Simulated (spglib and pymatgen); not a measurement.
**Ca$_{2}$P$_{2}$O$_{7}$ in P2₁/c**

Space group P2₁/c (No. 14); a = 5.324 Å, b = 8.495 Å, c = 13.710 Å, α = 90.00°, β = 112.70°, γ = 90.00°

```csv
atom,site,symmetry,x,y,z
Ca,4e,1,0.3529,0.1126,0.0900
Ca,4e,1,0.0227,0.3130,0.2654
P,4e,1,0.5918,0.0120,0.3191
P,4e,1,0.2954,0.7646,0.0272
O,4e,1,0.3153,0.3435,0.1632
O,4e,1,0.2517,0.5978,0.2365
O,4e,1,0.2863,0.0328,0.2580
O,4e,1,0.7597,0.2404,0.0890
O,4e,1,0.3322,0.5862,0.0656
O,4e,1,0.0718,0.8409,0.0540
O,4e,1,0.4366,0.3542,0.4161
```

Question: Do the factor-group analysis of the Γ-point phonons.

Answer: Point group 2/m, 44 atoms in the primitive cell, 132 modes. Γ = 33Ag + 33Bg + 33Au + 33Bu. Acoustic: Au + 2Bu. IR active: 32Au + 31Bu. Raman active: 33Ag + 33Bg. Silent: none. (Labels as in phonopy's character tables, standard setting.)

Coordinates from mp-17922 of the Materials Project (computed, not measured). (spglib and pymatgen; tolerance 0.01 Å.)
